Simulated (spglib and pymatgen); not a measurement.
## Nb2CrSe4 in C2/m

Space group C2/m (No. 12); a = 13.717 Å, b = 3.535 Å, c = 6.390 Å, α = 90.00°, β = 115.72°, γ = 90.00°

| atom | site | symmetry | x | y | z |
|---|---|---|---|---|---|
| Nb | 4i | m | 0.2567 | 0.0000 | 0.3210 |
| Cr | 2a | 2/m | 0.0000 | 0.0000 | 0.0000 |
| Se | 4i | m | 0.1003 | 0.0000 | 0.4455 |
| Se | 4i | m | 0.3643 | 0.0000 | 0.0236 |

**Question.** Generate every atomic position in the conventional cell.

**Answer.** 14 atoms, in fractional coordinates:

```
atom       x       y       z
----  ------  ------  ------
Nb    0.2433  0.5000  0.6790
Nb    0.2567  0.0000  0.3210
Nb    0.7433  0.0000  0.6790
Nb    0.7567  0.5000  0.3210
Cr    0.0000  0.0000  0.0000
Cr    0.5000  0.5000  0.0000
Se    0.1003  0.0000  0.4455
Se    0.3997  0.5000  0.5545
Se    0.6003  0.5000  0.4455
Se    0.8997  0.0000  0.5545
Se    0.1357  0.5000  0.9764
Se    0.3643  0.0000  0.0236
Se    0.6357  0.0000  0.9764
Se    0.8643  0.5000  0.0236
```

Structure: Materials Project mp-7443, relaxed with DFT. By spglib and pymatgen, symprec 0.01 Å.
